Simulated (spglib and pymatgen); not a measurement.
The cell below is in an arbitrary setting: basis, origin, orientation and order of atoms are not standard.

```
CELL_PARAMETERS angstrom
      0.00000     0.00000     9.46709
     -8.00043     4.53795    -9.46709
      0.00000    -4.53795     9.46709
ATOMIC_POSITIONS crystal
  Cl 0.62433 0.41881 0.48336
  Cl 0.24295 0.91881 0.98336
  Cl 0.24295 0.68839 0.25294
  Cl 0.62433 0.18839 0.75294
  La 0.31487 0.29141 0.35596
  La 0.55241 0.81579 0.38034
  La 0.55241 0.79141 0.85596
  La 0.31487 0.31579 0.88034
  Te 0.85217 0.59145 0.15600
  Te 0.01511 0.51575 0.58030
  Te 0.01511 0.09145 0.65600
  Te 0.85217 0.01575 0.08030
```

Problem. What is the symmetry of this crystal? Give space group, standard cell and sites.

Solution. Orthorhombic, point group mmm, Pearson symbol oP12; the primitive cell holds 12 atoms. Sites, in one of the equivalent choices of origin:

Space group Pnma (No. 62); a = 8.000 Å, b = 4.538 Å, c = 9.467 Å, α = 90.00°, β = 90.00°, γ = 90.00°

```tsv
atom	site	symmetry	x	y	z
La	4c	.m.	0.2378	0.2500	0.6312
Te	4c	.m.	0.4622	0.2500	0.3315
Cl	4c	.m.	0.1348	0.7500	0.4407
```

Coordinates from mp-1103189 of the Materials Project (computed, not measured). Worked out with spglib and pymatgen to 0.01 Å.
